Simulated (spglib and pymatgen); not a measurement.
```
CELL_PARAMETERS angstrom
      0.00000     5.93010     5.93010
      5.93010     0.00000     5.93010
      5.93010     5.93010     0.00000
ATOMIC_POSITIONS crystal
  Zr 0.70674 0.70674 0.29326
  Zr 0.29326 0.29326 0.70674
  Zr 0.29326 0.70674 0.70674
  Zr 0.70674 0.29326 0.29326
  Zr 0.70674 0.29326 0.70674
  Zr 0.29326 0.70674 0.29326
  Al 0.00000 0.00000 0.00000
  Al 0.00000 0.00000 0.50000
  Al 0.50000 0.50000 0.00000
  Al 0.50000 0.00000 0.00000
  Al 0.00000 0.50000 0.50000
  Al 0.00000 0.50000 0.00000
  Al 0.50000 0.00000 0.50000
  Cu 0.88052 0.88052 0.35844
  Cu 0.11948 0.11948 0.64156
  Cu 0.11948 0.64156 0.11948
  Cu 0.88052 0.35844 0.88052
  Cu 0.88052 0.88052 0.88052
  Cu 0.11948 0.11948 0.11948
  Cu 0.64156 0.11948 0.11948
  Cu 0.35844 0.88052 0.88052
  Cu 0.67159 0.67159 0.98523
  Cu 0.32841 0.32841 0.01477
  Cu 0.32841 0.01477 0.32841
  Cu 0.67159 0.98523 0.67159
  Cu 0.67159 0.67159 0.67159
  Cu 0.32841 0.32841 0.32841
  Cu 0.01477 0.32841 0.32841
  Cu 0.98523 0.67159 0.67159
```

Q: Convert this structure to an XYZ file.

A: 
```xyz
29
Lattice="0.0000 5.9301 5.9301 5.9301 0.0000 5.9301 5.9301 5.9301 0.0000" Properties=species:S:1:pos:R:3 pbc="T T T"
Zr     5.9301     5.9301     8.3821
Zr     5.9301     5.9301     3.4781
Zr     8.3821     5.9301     5.9301
Zr     3.4781     5.9301     5.9301
Zr     5.9301     8.3821     5.9301
Zr     5.9301     3.4781     5.9301
Al     0.0000     0.0000     0.0000
Al     2.9651     2.9651     0.0000
Al     2.9651     2.9651     5.9301
Al     0.0000     2.9651     2.9651
Al     5.9301     2.9651     2.9651
Al     2.9651     0.0000     2.9651
Al     2.9651     5.9301     2.9651
Cu     7.3472     7.3472    10.4431
Cu     4.5130     4.5130     1.4171
Cu     4.5130     1.4171     4.5130
Cu     7.3472    10.4431     7.3472
Cu    10.4431    10.4431    10.4431
Cu     1.4171     1.4171     1.4171
Cu     1.4171     4.5130     4.5130
Cu    10.4431     7.3472     7.3472
Cu     9.8251     9.8251     7.9652
Cu     2.0351     2.0351     3.8950
Cu     2.0351     3.8950     2.0351
Cu     9.8251     7.9652     9.8251
Cu     7.9652     7.9652     7.9652
Cu     3.8950     3.8950     3.8950
Cu     3.8950     2.0351     2.0351
Cu     7.9652     9.8251     9.8251
```

Structure: Materials Project mp-1193200, relaxed with DFT. By spglib and pymatgen, symprec 0.01 Å.
